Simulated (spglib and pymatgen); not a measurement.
Space group Pmc2₁ (No. 26); a = 4.5770 Å, b = 7.9162 Å, c = 7.3815 Å, α = 90.00°, β = 90.00°, γ = 90.00°

```tsv
atom	site	symmetry	x	y	z
Ce	2b	m..	0.5000	0.4466	0.4841
Ce	2a	m..	0.0000	0.0547	0.5126
Ni	2a	m..	0.0000	0.6624	0.2931
Sn	2b	m..	0.5000	0.1749	0.8167
Sn	2a	m..	0.0000	0.3457	0.1756
Pt	2b	m..	0.5000	0.1597	0.2179
```

**Question.** Expand the sites to the full conventional cell.

**Answer.** 12 atoms, in fractional coordinates:

```json
[
 {"atom": "Ce", "x": "0.5000", "y": "0.4466", "z": "0.4841"},
 {"atom": "Ce", "x": "0.5000", "y": "0.5534", "z": "0.9841"},
 {"atom": "Ce", "x": "0.0000", "y": "0.0547", "z": "0.5126"},
 {"atom": "Ce", "x": "0.0000", "y": "0.9453", "z": "0.0126"},
 {"atom": "Ni", "x": "0.0000", "y": "0.3376", "z": "0.7931"},
 {"atom": "Ni", "x": "0.0000", "y": "0.6624", "z": "0.2931"},
 {"atom": "Sn", "x": "0.5000", "y": "0.1749", "z": "0.8167"},
 {"atom": "Sn", "x": "0.5000", "y": "0.8251", "z": "0.3167"},
 {"atom": "Sn", "x": "0.0000", "y": "0.3457", "z": "0.1756"},
 {"atom": "Sn", "x": "0.0000", "y": "0.6543", "z": "0.6756"},
 {"atom": "Pt", "x": "0.5000", "y": "0.1597", "z": "0.2179"},
 {"atom": "Pt", "x": "0.5000", "y": "0.8403", "z": "0.7179"}
]
```

Structure: Materials Project mp-1227353, relaxed with DFT. By spglib and pymatgen, symprec 0.01 Å.
